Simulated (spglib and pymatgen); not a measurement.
**FeBr3: a form to analyse**

This cell was written in a non-standard basis with a shifted origin.

```
CELL_PARAMETERS angstrom
      2.38719     0.31738    12.95542
      2.85506     5.35426    -2.27864
     -4.38068    -0.17078    -5.89016
ATOMIC_POSITIONS crystal
  Br 0.53507 0.93407 0.10076
  Br 0.20105 0.08891 0.97002
  Br 0.89137 0.64849 0.81336
  Br 0.24949 0.29219 0.52960
  Br 0.84293 0.44521 0.25378
  Br 0.55735 0.80333 0.68262
  Fe 0.37881 0.03500 0.55799
  Fe 0.71361 0.70240 0.22539
```

Task: What is the symmetry of this crystal? Give space group, standard cell and sites.

Result: Trigonal, point group -3, Pearson symbol hR8; the primitive cell holds 8 atoms. Sites, in one of the equivalent choices of origin:

Space group R-3, hexagonal axes (No. 148); a = 6.4816 Å, b = 6.4816 Å, c = 18.9522 Å, α = 90.00°, β = 90.00°, γ = 120.00°

| atom | site | symmetry | x | y | z |
|---|---|---|---|---|---|
| Fe | 6c | 3. | 0.0000 | 0.0000 | 0.3337 |
| Br | 18f | 1 | 0.0236 | 0.3327 | 0.2562 |

Coordinates from mp-23232 of the Materials Project (computed, not measured). (spglib and pymatgen; tolerance 0.01 Å.)
